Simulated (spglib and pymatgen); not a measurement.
```yaml
crystal:
  lattice:
    - [-4.77248, 6.04260, 2.77337]
    - [4.77248, -6.04260, 2.77337]
    - [4.77248, 6.04260, -2.77337]
  atoms:
    - { symbol: Er, position: [0.86380, 0.76812, 0.63192] }
    - { symbol: Er, position: [0.13620, 0.23188, 0.36808] }
    - { symbol: Er, position: [0.63620, 0.26812, 0.90432] }
    - { symbol: Er, position: [0.36380, 0.73188, 0.09568] }
    - { symbol: Si, position: [0.25000, 0.25000, 0.00000] }
    - { symbol: Si, position: [0.75000, 0.75000, 0.00000] }
    - { symbol: Si, position: [0.54238, 0.25000, 0.29238] }
    - { symbol: Si, position: [0.45762, 0.75000, 0.70762] }
    - { symbol: Si, position: [0.95762, 0.25000, 0.70762] }
    - { symbol: Si, position: [0.04238, 0.75000, 0.29238] }
    - { symbol: Si, position: [0.59574, 0.83091, 0.42665] }
    - { symbol: Si, position: [0.40426, 0.16909, 0.57335] }
    - { symbol: Si, position: [0.90426, 0.33091, 0.23517] }
    - { symbol: Si, position: [0.09574, 0.66909, 0.76483] }
    - { symbol: Ru, position: [0.14630, 0.90703, 0.05333] }
    - { symbol: Ru, position: [0.85370, 0.09297, 0.94667] }
    - { symbol: Ru, position: [0.35370, 0.40703, 0.76073] }
    - { symbol: Ru, position: [0.64630, 0.59297, 0.23927] }
    - { symbol: Ru, position: [0.75000, 0.25000, 0.50000] }
    - { symbol: Ru, position: [0.25000, 0.75000, 0.50000] }
```

Task: Write the same structure as an XYZ file.

Result: 
```xyz
20
Lattice="-4.7725 6.0426 2.7734 4.7725 -6.0426 2.7734 4.7725 6.0426 -2.7734" Properties=species:S:1:pos:R:3 pbc="T T T"
Er     2.5592     4.3966     2.7734
Er     2.2133     1.6460     0.0000
Er     2.5592     7.6886     0.0000
Er     2.2133    -1.6460     2.7734
Si     0.0000     0.0000     1.3867
Si     0.0000     0.0000     4.1600
Si     0.0000     3.5335     1.3867
Si     4.7725     2.5091     1.3867
Si     0.0000     8.5517     1.3867
Si     4.7725    -2.5091     1.3867
Si     3.1585     1.1570     2.7734
Si     1.6140     4.8856     0.0000
Si    -1.6140     4.8856     2.7734
Si     6.3864     1.1570     0.0000
Ru     3.8851    -4.2745     2.7734
Ru     0.8874    10.3171     0.0000
Ru     3.8851     4.2745     0.0000
Ru     0.8874     1.7681     2.7734
Ru     0.0000     6.0426     1.3867
Ru     4.7725     0.0000     1.3867
```

Structure: Materials Project mp-8808, relaxed with DFT. Analysis: spglib and pymatgen, 0.01 Å.
